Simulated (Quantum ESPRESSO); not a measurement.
```
RbScO8S2
1.0
    5.05963     0.00000     0.00000
   -2.52981     4.38177     0.00000
    0.00000     0.00000     8.76851
Rb Sc S O
1 1 2 8
Direct
  0.00000   0.00000   0.50000
  0.00000   0.00000   0.00000
  0.33333   0.66667   0.21060
  0.66667   0.33333   0.78940
  0.09596   0.36174   0.15138
  0.63826   0.73422   0.15138
  0.26578   0.90404   0.15138
  0.36174   0.09596   0.84862
  0.73422   0.63826   0.84862
  0.90404   0.26578   0.84862
  0.33333   0.66667   0.37682
  0.66667   0.33333   0.62318
```
The cell comes from the Materials Project (a computed structure). It is RbSc(SO4)2 in P321; whether this form has been observed was not checked. Stability against distortions was not tested. Forces on the atoms reach 0.41 eV/Å at this level. The run has no spin polarisation.

A lattice sum over point charges, one formal value an element (Rb +1, Sc +3, S +6, O -2), with no Sternheimer factor, costs far less than a self-consistent run. Taken along the main axis of each site's self-consistent tensor, it gives:

```csv
site,"V along that axis, point charges (a.u.)"
Rb (atom 1),0.015
Sc (atom 2),-0.035
"S (atoms 3, 4)",-0.024
"O1 (atoms 5, 6, 7, 8, 9, 10)",0.512
"O2 (atoms 11, 12)",0.514
```

### Question
How do the values of a PBE PAW density (pw.x of a modified build of Quantum ESPRESSO, JTH datasets) with the all-electron reconstruction of Petrilli and co-workers compare?

### Answer
| site | Vzz, PAW (a.u.) | PAW over point charges |
|---|---|---|
| Rb | 0.233 | 16 |
| Sc | -0.241 | 6.8 |
| S | -0.335 | 14 |
| O1 | 1.456 | 2.8 |
| O2 | 1.329 | 2.6 |
  Cores are frozen. Against all-electron runs on small test molecules, this scheme's |Vzz| missed by −11 % on Sc, −3 % on S, −2 to +6 % on O. Rb had no test against all-electron runs.
